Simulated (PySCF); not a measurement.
Gas-phase reaction: 2 C₃H₄ (cyclic) + 3 CHClF₂ → 2 CHF + 3 CH₂CHF + CCl₃F

Method: PySCF energies plus ideal-gas RRHO corrections (1 bar). † marks an energy on the PBE0/def2-TZVP geometry and frequencies. MP2 and CCSD(T) freeze the core. All species are closed-shell singlets. B3LYP is the form with VWN-RPA correlation. CHF: computed as isolated molecules; such fragments, hydroxides, amides, oligomers or adducts are transient or little studied in the gas. MP2 isn't extrapolated to the basis-set limit; its ΔH°(298 K) is 556.5 kJ in def2-SVP and 528.4 kJ in def2-TZVPP. CCSD(T) isn't extrapolated to the basis-set limit; its ΔH°(298 K) is 480.8 kJ in def2-SVP and 456.4 kJ in def2-TZVPP. The harmonic model lacks anharmonicity and excited electronic states, which grow with temperature; levels with a mode under 35 cm⁻¹ are left out.

ΔH° and ΔS° at 298 K: B3LYP/def2-TZVP† 443 kJ, 185 J/K; CCSD(T)/def2-SVP† 481 kJ, 185 J/K; M06-2X/def2-TZVP† 510 kJ, 185 J/K; MP2/def2-TZVPP† 528 kJ, 185 J/K.

Question: With the heat capacities included, give log10 K (1 bar) at 800, 1000, 1200, 1400, 1600 K from B3LYP/def2-TZVP†, CCSD(T)/def2-SVP†, M06-2X/def2-TZVP†, MP2/def2-TZVPP†.

Answer: 
```
T (K)  B3LYP/def2-TZVP†  CCSD(T)/def2-SVP†  M06-2X/def2-TZVP†  MP2/def2-TZVPP†
-----  ----------------  -----------------  -----------------  ---------------
800               -19.0              -21.5              -23.4            -24.6
1000              -13.2              -15.2              -16.7            -17.7
1200               -9.3              -11.0              -12.3            -13.1
1400               -6.6               -8.0               -9.1             -9.8
1600               -4.5               -5.8               -6.8             -7.3
```
